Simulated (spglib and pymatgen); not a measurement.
A powder of Sm3BeCrS7 is hexagonal.

Simulated powder pattern, Cu Kα1, λ = 1.54056 Å (kinematic, ideal powder, no thermal factors, no anomalous dispersion; the 18 strongest lines at most, above 1 %, up to 2θ = 90°):

```json
[
 {"2θ (°)": "18.10", "I/Imax (%)": "66"},
 {"2θ (°)": "23.43", "I/Imax (%)": "42"},
 {"2θ (°)": "25.70", "I/Imax (%)": "77"},
 {"2θ (°)": "27.80", "I/Imax (%)": "63"},
 {"2θ (°)": "29.77", "I/Imax (%)": "19"},
 {"2θ (°)": "31.62", "I/Imax (%)": "22"},
 {"2θ (°)": "35.06", "I/Imax (%)": "78"},
 {"2θ (°)": "36.67", "I/Imax (%)": "13"},
 {"2θ (°)": "36.67", "I/Imax (%)": "34"},
 {"2θ (°)": "38.22", "I/Imax (%)": "18"},
 {"2θ (°)": "41.18", "I/Imax (%)": "100"},
 {"2θ (°)": "49.18", "I/Imax (%)": "57"},
 {"2θ (°)": "50.43", "I/Imax (%)": "15"},
 {"2θ (°)": "51.63", "I/Imax (%)": "27"},
 {"2θ (°)": "58.55", "I/Imax (%)": "11"},
 {"2θ (°)": "60.75", "I/Imax (%)": "15"},
 {"2θ (°)": "69.09", "I/Imax (%)": "31"},
 {"2θ (°)": "75.05", "I/Imax (%)": "24"}
]
```

Assign Miller indices and find the cell.

Centring P, a = 9.796 Å, b = 9.796 Å, c = 5.997 Å, α = 90.00°, β = 90.00°, γ = 120.00°. Lines: 18.10° (1 0 -1 1)+(1 1 -2 0), 23.43° (1 1 -2 1), 25.70° (2 0 -2 1), 27.80° (2 1 -3 0)+(1 2 -3 0), 29.77° (0002), 31.62° (1 2 -3 1)+(2 1 -3 1), 35.06° (3 0 -3 1)+(1 1 -2 2), 36.67° (2 2 -4 0), 36.67° (2 0 -2 2), 38.22° (3 1 -4 0)+(1 3 -4 0), 41.18° (2 1 -3 2)+(1 3 -4 1), 49.18° (2 3 -5 1)+(1 4 -5 0), 50.43° (2 0 -2 3), 51.63° (4 1 -5 1)+(1 4 -5 1), 58.55° (4 1 -5 2)+(1 4 -5 2), 60.75° (1 3 -4 3)+(3 1 -4 3), 69.09° (4 1 -5 3)+(3 4 -7 1), 75.05° (1 6 -7 1)+(4 3 -7 2). The structure behind the pattern has space group P6₃ (No. 173); the lines alone need not fix it.

Structure: Materials Project mp-1191796, relaxed with DFT. Analysis: spglib and pymatgen, 0.01 Å.
